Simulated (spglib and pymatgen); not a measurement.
Eu(AsRu)₂: one structure

Eu(AsRu)2: tetragonal, a = 4.1771 Å, b = 4.1771 Å, c = 10.8575 Å, α = 90.00°, β = 90.00°, γ = 90.00°.

Q: Give the spacings of the planes (3 -1 2) and (2 1 -2) and the angle between them.

A: d(3 -1 2) = 1.283 Å, d(2 1 -2) = 1.766 Å, angle between normals 55.1°; both lie in the zone [021].

Q: Compute d for (-1 2 3) and (3 1 -1) and their interplanar angle.

A: d(-1 2 3) = 1.660 Å, d(3 1 -1) = 1.311 Å, angle between normals 100.4°; both lie in the zone [-5 8 -7].

Q: Compute d for (1 -1 1) and (-1 3 2) and their interplanar angle.

A: d(1 -1 1) = 2.850 Å, d(-1 3 2) = 1.283 Å, angle between normals 140.9°; both lie in the zone [-5 -3 2].

The structure is the DFT-relaxed one (GGA, GGA+U or r2SCAN) of Materials Project entry mp-4050. (spglib and pymatgen; tolerance 0.01 Å.)
